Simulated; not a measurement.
What a tighter setting buys: basis.ecutwfc, Ti₃Nb₃Sn₂ (P1, 8 atoms in the cell)

Cell: a = 5.2808 Å, b = 5.2808 Å, c = 5.2808 Å, α = 90.03°, β = 90.03°, γ = 90.03°.

Level of theory: PBEsol, harder PAW files (source: dft) made with PBE (plane waves).

Base settings: basis.ecutwfc = 740 eV; kpoints.mp_grid.grid = 3 3 3; hamiltonian.xc = pbesol; hamiltonian.pseudopotentials = {kind: paw, source: dft}; magnetization.spin_polarized = true; scf.occupations.method = methfessel_paxton; scf.occupations.width = 0.272 eV.

Misses are taken against the tightest run, 1295 eV, which need not be fully converged itself. The energy is the free energy per atom.

The count of work is k-points × plane waves × bands × iterations; it is no time, and leaves out set-up, grids and terms that scale otherwise. Core times come from one kind of shared machine and are given to one figure; runs under 30 s give none.

The program's pressure holds its estimate of the finite-basis (Pulay) stress, which hides part of the cutoff error; the uncorrected pressure shows it.

The starting cell comes from a database of computed structures (which also holds hypothetical and non-ambient phases and stackings), without a prior relaxation at this level. Its atoms were displaced at random from the sites of space group no. 155. The starting moments vanished: the run ended non-magnetic. The program warned that a starting moment was not kept. In the base run, with a pressure of about -4 GPa the cell is away from its equilibrium volume at this level. In the base run, forces exceed 1 eV/Å. The program's pressure includes its estimate of the finite-basis (Pulay) stress. Without a gap this mesh is coarse (it stands for a supercell whose shortest vector is 16 Å).

The runs (basis.ecutwfc): 295 eV | 370 eV | 445 eV | 520 eV | 590 eV | 665 eV | 740 eV | 850 eV | 960 eV | 1110 eV | 1295 eV.

Which is the coarsest setting among those run that, with all tighter ones, holds the energy within 2 meV/atom of the reference, and what does it save?

665 eV, off by 0.39 meV/atom; it needs 0.37 of the reference's count of work and about 0.4 of the reference's time.

What does the step from 370 eV to 960 eV buy?

It takes the miss in the energy from 1700 to 0.12 meV/atom, for 4.5 times the count of work and roughly 4 times the time.

```
basis.ecutwfc  energy less reference (meV/atom)  pressure less reference (GPa)  largest difference in the force on any atom (eV/Å)  uncorrected pressure less reference (GPa)  count of work / reference  core time / reference (rough)
-------------  --------------------------------  -----------------------------  --------------------------------------------------  -----------------------------------------  -------------------------  -----------------------------
295 eV                                 10748.48                          -4.24                                               0.727                                    -450.76                      0.094                            0.1
370 eV                                  1651.21                           0.25                                               0.161                                     -92.41                       0.14                            0.2
445 eV                                   212.47                          -0.21                                               0.055                                     -15.61                       0.20                            0.3
520 eV                                    22.98                          -0.03                                               0.007                                      -2.19                       0.25                            0.3
590 eV                                     2.49                           0.00                                               0.001                                      -0.27                       0.31                            0.4
665 eV                                     0.39                           0.00                                               0.000                                      -0.02                       0.37                            0.4
740 eV                                     0.25                           0.00                                               0.000                                       0.00                       0.44                            0.5
850 eV                                     0.20                           0.00                                               0.000                                       0.00                       0.53                            0.6
960 eV                                     0.12                           0.00                                               0.000                                       0.00                       0.64                            0.7
1110 eV                                    0.06                           0.00                                               0.000                                       0.00                       0.79                            0.8
1295 eV                                    0.00                           0.00                                               0.000                                       0.00                        1.0                              1
```

Keys are those of the program.
